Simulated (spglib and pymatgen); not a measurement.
Simulated powder pattern, Fe Kα, λ = 1.93735 Å (kinematic, ideal powder, no thermal factors, no anomalous dispersion; the 14 strongest lines at most, above 1 %, up to 2θ = 90°):

| 2θ (°) | I/Imax (%) |
|---|---|
| 22.69 | 34 |
| 34.32 | 29 |
| 37.58 | 43 |
| 37.84 | 28 |
| 42.62 | 100 |
| 42.70 | 28 |
| 42.99 | 74 |
| 43.09 | 90 |
| 43.40 | 46 |
| 51.51 | 71 |
| 51.71 | 86 |
| 59.57 | 41 |
| 60.31 | 38 |
| 76.00 | 46 |

To which candidate does the pattern belong?
A) SmGePt, Pmmn, origin choice 1 (No. 59), a = 4.4201 Å, b = 14.4075 Å, c = 7.6048 Å, α = β = γ = 90.00°
B) La(GePt)2, P2₁/c (No. 14), a = 9.8499 Å, b = 4.4584 Å, c = 8.8856 Å, α = γ = 90.00°, β = 90.93°
C) Ba(Ge3Pt)4, Im-3 (No. 204), a = b = c = 8.7229 Å, α = β = γ = 90.00°
D) Eu(Ge3Pt)4, Im-3 (No. 204), a = b = c = 8.8179 Å, α = β = γ = 90.00°

B, La(GePt)2, P2₁/c (No. 14), a = 9.8499 Å, b = 4.4584 Å, c = 8.8856 Å, α = γ = 90.00°, β = 90.93°

Other candidates: Ba(Ge3Pt)4, DFT-relaxed, Materials Project mp-642304; SmGePt, DFT-relaxed, Materials Project mp-505483; Eu(Ge3Pt)4, DFT-relaxed, Materials Project mp-1184807.

The structure is the DFT-relaxed one (GGA, GGA+U or r2SCAN) of Materials Project entry mp-606511. Analysis: spglib and pymatgen, 0.01 Å.
